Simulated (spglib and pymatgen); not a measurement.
# Na$_{2}$NiH$_{4}$(SeO$_{5}$)$_{2}$ structure problem

```
Na2NiH4(SeO5)2
1.0
    5.61391     0.00000     0.00000
   -1.67503     5.76722     0.00000
   -1.21449    -3.02963     6.76106
Na Ni H Se O
2 1 4 2 10
Cartesian
  0.39854   3.32130   1.69770
  2.32585  -0.58371   5.06336
  0.00000   0.00000   0.00000
  2.57571   3.15857   4.19862
  0.14868  -0.42098   2.56244
 -0.64678  -1.35349   4.84295
  3.37117   4.09107   1.91811
 -0.14150   1.53515   5.15734
  2.86589   1.20243   1.60372
 -1.61933   1.25714   5.93350
  4.34373   1.48045   0.82755
  1.06824   1.53534   6.33714
  1.65615   1.20225   0.42392
 -0.15875   2.90995   4.24121
  2.88315  -0.17236   2.51985
  0.18072   0.15763   4.25068
  2.54367   2.57996   2.51038
  4.24135  -2.01334   4.99372
 -1.51696   4.75093   1.76734
```

Task: Give the reciprocal lattice vectors (with 2π) and the volume of the Brillouin zone.

Result: rows in 1/Å:
```
1.1192  0.3251  0.3467
0.0000  1.0895  0.4882
0.0000  0.0000  0.9293
```

Zone volume 1.133 Å⁻³.

Task: Reduce the Γ-centred 10×8×8 Monkhorst–Pack mesh by symmetry and time reversal: how many points are left?

Result: 324 of 640.

Structure: Materials Project mp-1189952, relaxed with DFT. Worked out with spglib and pymatgen to 0.01 Å.
